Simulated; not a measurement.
LaB6 (CaB6 type), cell La8B48, with the crystal as the starting point [in the run: it stayed crystalline; mean temperature 2771 K (target 2740 K); density 4.35 g/cm³, volume +8 % from the start crystal's; mean pressure 1.0 GPa against a target of 0; one k-point, which a denser mesh shifts by 0.0 GPa in pressure and 0.06 eV/Å in forces]. 

### Question
Sketch as numbers the mass-weighted velocity spectrum (vibrational or phonon density of states, unit area over THz) that PBE gives.

### Answer

| f (THz) | total | B | La |
|---|---|---|---|
| 0.8 | 0.001 | 0.000 | 0.001 |
| 3.0 | 0.067 | 0.002 | 0.065 |
| 5.2 | 0.017 | 0.013 | 0.003 |
| 7.4 | 0.028 | 0.028 | 0.000 |
| 9.6 | 0.018 | 0.018 | 0.000 |
| 11.8 | 0.052 | 0.052 | 0.000 |
| 13.9 | 0.046 | 0.046 | 0.000 |
| 16.1 | 0.062 | 0.062 | 0.000 |
| 18.3 | 0.036 | 0.036 | 0.000 |
| 20.5 | 0.024 | 0.024 | 0.000 |
| 22.7 | 0.020 | 0.020 | 0.000 |
| 24.9 | 0.015 | 0.015 | 0.000 |
| 27.1 | 0.023 | 0.023 | 0.000 |
| 29.3 | 0.014 | 0.014 | 0.000 |
| 31.4 | 0.012 | 0.012 | 0.000 |
| 33.6 | 0.008 | 0.008 | 0.000 |
| 35.8 | 0.005 | 0.005 | 0.000 |
| 38.0 | 0.003 | 0.003 | 0.000 |
| 40.2 | 0.002 | 0.002 | 0.000 |
| 42.4 | 0.001 | 0.001 | 0.000 |
| 44.6 | 0.001 | 0.001 | 0.000 |
| 46.8 | 0.001 | 0.001 | 0.000 |
| 48.9 | 0.001 | 0.001 | 0.000 |
| 51.1 | 0.000 | 0.000 | 0.000 |
| 53.3 | 0.000 | 0.000 | 0.000 |
Each row is the mean over a bin 2.2 THz wide; the run resolves 0.7 THz. So small a cell holds few wavevectors, so the spectrum is spikier than the bulk's.
